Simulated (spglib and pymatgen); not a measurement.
Zr$_{4}$Ni$_{3}$As$_{8}$ structure problem

The cell below is in an arbitrary setting: basis, origin, orientation and order of atoms are not standard.

```yaml
crystal:
  lattice:
    - [3.80626, -3.80626, 0.00000]
    - [0.00000, 3.80626, 17.64975]
    - [-3.80626, 0.00000, 0.00000]
  atoms:
    - { symbol: As, position: [0.25907, 0.52959, 0.90411] }
    - { symbol: As, position: [0.40956, 0.18008, 0.55460] }
    - { symbol: As, position: [0.59478, 0.86530, 0.73982] }
    - { symbol: As, position: [0.58394, 0.35446, 0.22898] }
    - { symbol: As, position: [0.08390, 0.35442, 0.22894] }
    - { symbol: As, position: [0.76912, 0.03964, 0.41416] }
    - { symbol: As, position: [0.09474, 0.86526, 0.73978] }
    - { symbol: As, position: [0.91961, 0.69013, 0.06465] }
    - { symbol: Ni, position: [0.33934, 0.60986, 0.48438] }
    - { symbol: Ni, position: [0.83934, 0.10986, 0.98438] }
    - { symbol: Ni, position: [0.83934, 0.60986, 0.48438] }
    - { symbol: Zr, position: [0.70566, 0.47618, 0.85070] }
    - { symbol: Zr, position: [0.47302, 0.74354, 0.11806] }
    - { symbol: Zr, position: [0.21622, 0.98674, 0.36126] }
    - { symbol: Zr, position: [0.96246, 0.23298, 0.60750] }
```

**Question.** Reduce this cell to its standard setting and name the space group.

**Answer.** Tetragonal, point group -42m, Pearson symbol tP15; the primitive cell holds 15 atoms. Sites, in one of the equivalent choices of origin:

Space group P-4m2 (No. 115); a = b = 3.8063 Å, c = 17.6498 Å, α = β = γ = 90.00°

```tsv
atom	site	symmetry	x	y	z
Zr	2g	2mm.	0.5000	0.0000	0.1231
Zr	2g	2mm.	0.0000	0.5000	0.3663
Ni	1c	-4m2	0.5000	0.5000	0.5000
Ni	1a	-4m2	0.0000	0.0000	0.0000
Ni	1d	-4m2	0.0000	0.0000	0.5000
As	2g	2mm.	0.0000	0.5000	0.0702
As	2g	2mm.	0.5000	0.0000	0.4197
As	2f	2mm.	0.5000	0.5000	0.2446
As	2e	2mm.	0.0000	0.0000	0.2446
```

Coordinates from mp-1215378 of the Materials Project (computed, not measured). By spglib and pymatgen, symprec 0.01 Å.
